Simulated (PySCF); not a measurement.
Gas-phase reaction: Ga2H6 + 6 CH3 + 2 HCN = 2 Ga(CH3)2NH2 + C4H10 (isobutane)

Energies from PySCF, thermal terms from the rigid-rotor harmonic-oscillator model, ideal gas at 1 bar. † marks an energy on the PBE0/def2-TZVP geometry and frequencies; other levels use their own. MP2 and CCSD(T) freeze the core. 6-31G* has spherical d functions here. Open shells (unrestricted): CH3 (multiplicity 2); the rest are closed-shell singlets. B3LYP is the form with VWN-RPA correlation. Ga: all electrons, no relativistic terms. Methyl groups turn as free rotors in Ga(CH3)2NH2. Ga2H6, Ga(CH3)2NH2: computed as isolated molecules; such fragments, hydroxides, amides, oligomers or adducts are transient or little studied in the gas. MP2 isn't extrapolated to the basis-set limit; its ΔH°(298 K) is -1541.7 kJ in def2-SVP and -1604.4 kJ in def2-TZVPP. CCSD(T) isn't extrapolated to the basis-set limit. The harmonic model lacks anharmonicity and excited electronic states, which grow with temperature; levels with a mode under 35 cm⁻¹ are left out. Internal rotation in C4H10 (isobutane) is treated as a harmonic vibration of one conformer, which makes the entropy rough.

| level | ΔE electronic, kJ | ΔH°(298 K), kJ | ΔS°(298 K), J/K | ΔG°(600 K), kJ |
|---|---|---|---|---|
| B3LYP/def2-TZVP† | -1581 | -1434 | -863 | -910 |
| CCSD(T)/def2-SVP† | -1616 | -1469 | -863 | -946 |
| HF/6-31G* | -1231 | -1060 | -893 | -516 |
| MP2/def2-TZVPP† | -1752 | -1604 | -863 | -1081 |
| PBE0/def2-TZVP | -1709 | -1562 | -863 | -1039 |
| r2SCAN/def2-TZVP† | -1616 | -1469 | -863 | -945 |
| ωB97M-V/def2-TZVP† | -1717 | -1570 | -863 | -1046 |
| ωB97X-V/def2-TZVP† | -1739 | -1592 | -863 | -1068 |
ΔH° is lowest at MP2/def2-TZVPP† and highest at HF/6-31G*. No reference value is set beside these.
